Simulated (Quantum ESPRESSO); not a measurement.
# Convergence study of the k-point mesh for CsAu (P4mm, 2 atoms in the cell)

```
CELL_PARAMETERS angstrom
      4.30426     0.00000     0.00000
      0.00000     4.30426     0.00000
      0.00000     0.00000     4.30426
ATOMIC_POSITIONS crystal
  Cs 0.00000 0.00000 0.01162
  Au 0.50000 0.50000 0.50000
```

Method: LDA (PZ), GBRV 1.5 ultrasoft (LDA) pseudopotentials (plane waves; Quantum ESPRESSO 7.5).

Base settings: ecutwfc = 40 Ry; ecutrho = 320 Ry; occupations = smearing; smearing = fd; degauss = 0.00147 Ry; potentials = {Cs: cs_lda_v1.uspp.F.UPF, Au: au_lda_v1.uspp.F.UPF}; K_POINTS = automatic 3 3 3 0 0 0; conv_thr = 1e-11 Ry; mixing_beta = 0.4.

The second cell is the first with its lattice scaled by 0.98.

Only quantities that move along the ladder and can be compared are tabulated.

The count of work is k-points × plane waves × bands × iterations; it is no time. 

The starting cell comes from a database of computed structures (which also holds hypothetical and non-ambient phases and stackings), without a prior relaxation at this level. Its lattice was rescaled by up to half a per cent. One atom was moved a little off its site on purpose. Spin-orbit coupling is off.

```csv
K_POINTS,free energy less the last step's (meV/atom),energy of the compressed cell less the first (meV/atom),pressure (GPa),largest difference of a force vector from the last step's (eV/Å),gap on the mesh (eV),count of work / last
automatic 2 2 2 0 0 0,201.55,-3.47,-0.69,0.051,0.837,0.017
automatic 3 3 3 0 0 0,-23.90,-36.23,-2.70,0.004,3.088,0.020
automatic 4 4 4 0 0 0,6.43,-31.66,-2.42,0.003,0.925,0.052
automatic 5 5 5 0 0 0,-1.61,-33.28,-2.52,0.000,2.044,0.048
automatic 6 6 6 0 0 0,0.60,-32.74,-2.48,0.000,0.931,0.11
automatic 7 7 7 0 0 0,-0.20,-33.01,-2.50,0.000,1.609,0.12
automatic 8 8 8 0 0 0,0.08,-32.90,-2.49,0.000,0.931,0.22
automatic 9 9 9 0 0 0,-0.03,-32.96,-2.49,0.000,1.385,0.20
automatic 10 10 10 0 0 0,0.01,-32.93,-2.49,0.000,0.932,0.39
automatic 11 11 11 0 0 0,-0.01,-32.94,-2.49,0.000,1.254,0.36
automatic 12 12 12 0 0 0,0.00,-32.94,-2.49,0.000,0.932,0.48
automatic 14 14 14 0 0 0,0.00,-32.94,-2.49,0.000,0.932,0.83
automatic 17 17 17 0 0 0,0.00,-32.94,-2.49,0.000,1.079,1.0
```

Coarsest K_POINTS that holds the free energy within 1 meV/atom of the last step, with all finer ones: automatic 6 6 6 0 0 0, at 0.11 of the last step's count of work; the step before is off by 1.6 meV/atom.

Coarsest K_POINTS that holds the forces within 0.02 eV/Å of the last step, with all finer ones: automatic 3 3 3 0 0 0, at 0.020 of the last step's count of work; the step before is off by 0.051 eV/Å.

The energy difference between the two cells stays within 1 meV/atom of the last step's from automatic 5 5 5 0 0 0 on, the total only from automatic 6 6 6 0 0 0 on: much of the error is common to both cells and cancels.

The gap on the mesh jumps up and down from mesh to mesh; it is no smooth measure of convergence.
